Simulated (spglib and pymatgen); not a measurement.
Simulated powder pattern, Fe Kα, λ = 1.93735 Å (kinematic, ideal powder, no thermal factors, no anomalous dispersion; the 14 strongest lines at most, above 1 %, up to 2θ = 90°):

```tsv
2θ (°)	I/Imax (%)
23.93	48
30.92	23
37.44	100
46.57	76
47.30	60
49.00	31
50.01	72
50.96	25
55.93	69
57.58	29
58.68	59
59.31	54
59.35	34
88.26	38
```

Question: Pick the candidate that matches the pattern.
A) TiAsRu, Ima2 (No. 46), a = 7.3680 Å, b = 11.1952 Å, c = 6.4918 Å, α = β = γ = 90.00°
B) TiSiRu, Ima2 (No. 46), a = 7.0569 Å, b = 11.1509 Å, c = 6.4638 Å, α = β = γ = 90.00°
C) TiGeRu, Ima2 (No. 46), a = 7.2428 Å, b = 11.4579 Å, c = 6.6163 Å, α = β = γ = 90.00°
D) TiSiRu, Pnma (No. 62), a = 6.0991 Å, b = 3.9541 Å, c = 7.2684 Å, α = β = γ = 90.00°

Answer: D, TiSiRu, Pnma (No. 62), a = 6.0991 Å, b = 3.9541 Å, c = 7.2684 Å, α = β = γ = 90.00°

Other candidates: TiSiRu, DFT-relaxed, Materials Project mp-11560; TiGeRu, DFT-relaxed, Materials Project mp-1188712; TiAsRu, DFT-relaxed, Materials Project mp-1208217.

Coordinates from mp-505822 of the Materials Project (computed, not measured). Worked out with spglib and pymatgen to 0.01 Å.
